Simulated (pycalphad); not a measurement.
An equivalent pycalphad script:

```python
from pycalphad import Database, equilibrium, calculate, variables as v
import numpy as np
db = Database('COST507.tdb')
comps = ['NB', 'TI', 'VA']
phases = ['BCC_A2', 'HCP_A3', 'LIQUID']
eq = equilibrium(db, comps, phases, {v.X('TI'): 0.434, v.T: np.arange(3000, 499, -50), v.P: 101325, v.N: 1}, output=['HM', 'SM'])
```

Computed with pycalphad from the COST 507 light-alloy database (1999), at 1 atm. The database dates from 1999; later assessments differ in places, in temperatures and in the compounds included. Phase fractions are per mole of atoms. Diffusion is slow at the low end, where real alloys seldom reach equilibrium.

Results at three of the temperatures:

```
T = 1650.00 K, P = 101325 Pa, N = 1 mol of atoms
G = -102905 J/mol, H = 44602 J/mol, S = 89.40 J/(mol K)  (SER reference)
chemical potentials (J/mol): Nb -103714, Ti -101851
phase             fraction      x(Nb)      x(Ti)
BCC_A2              1.0000     0.5660     0.4340
```

```
T = 1350.00 K, P = 101325 Pa, N = 1 mol of atoms
G = -77003 J/mol, H = 35257 J/mol, S = 83.16 J/(mol K)  (SER reference)
chemical potentials (J/mol): Nb -78362, Ti -75230
phase             fraction      x(Nb)      x(Ti)
BCC_A2              1.0000     0.5660     0.4340
```

```
T = 1100.00 K, P = 101325 Pa, N = 1 mol of atoms
G = -56944 J/mol, H = 27928 J/mol, S = 77.16 J/(mol K)  (SER reference)
chemical potentials (J/mol): Nb -58741, Ti -54601
phase             fraction      x(Nb)      x(Ti)
BCC_A2              1.0000     0.5660     0.4340
```

Changes of the phase set, refined by bisection:

```json
[
 {"T (K)": "2373.4", "phases above": "liquid", "phases below": "bcc + liquid"},
 {"T (K)": "2259.0", "phases above": "bcc + liquid", "phases below": "bcc"},
 {"T (K)": "835.5", "phases above": "bcc", "phases below": "bcc + hcp"}
]
```

BCC_A2 is bcc.
